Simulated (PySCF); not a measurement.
Vertical excitations of a molecule CH6O3Si2 from PySCF 2.14.0 with TDA-PBE0/def2-SVPD, as energy in eV (oscillator strength): 3.31 (0.002), 5.10 (0.018), 5.92 (0.068), 6.13 (0.011), 6.29 (0.006), 6.47 (0.000), 6.74 (0.008), 6.84 (0.006), 7.06 (0.030), 7.25 (0.102). Lowest triplet (TDA): 2.58 eV. Coordinates come from a B3LYP-D3(BJ)/def2-SVP optimisation. Other conformers were not sampled.

Pick the molecule that these values belong to.
A) O=C[SiH2][SiH](O)O
B) O=C(O[SiH3])[SiH2]O
C) O[Si@H]1OC[SiH2]O1
D) [SiH3]OC1O[SiH2]O1

A, O=C[SiH2][SiH](O)O
